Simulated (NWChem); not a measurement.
# C₄H₄ClF; SMILES C=C/C=C(\F)Cl

```xyz
10

C      0.4813    -3.1083     0.0000
C     -0.1860    -1.9306     0.0000
C      0.4590    -0.6310     0.0000
C     -0.2184     0.5416     0.0000
F     -1.5522     0.6036     0.0000
Cl     0.5195     2.1023     0.0000
H      1.5829    -3.1447     0.0000
H     -0.0551    -4.0684     0.0000
H     -1.2889    -1.9327     0.0000
H      1.5574    -0.5735     0.0000
```
Atoms are numbered in this order, from 1.

Computed with NWChem. Pople sets run with spherical d functions. Structure relaxed at the PBE-D3(BJ)/def2-SVP level. B3LYP is NWChem's, with the RPA form of VWN correlation. Level: B3LYP/6-31G* with SMD (1 M gas to 1 M solution), gas-phase geometry.

Problem. Among these, which solvent gives the highest value of “solvation free energy (kcal/mol)”?
A. N,N-dimethylformamide
B. cyclohexanone
C. water
D. dimethyl sulfoxide

Solution. C, water. Values: cyclohexanone -2.2; N,N-dimethylformamide -2.0; dimethyl sulfoxide -1.1; water 1.6
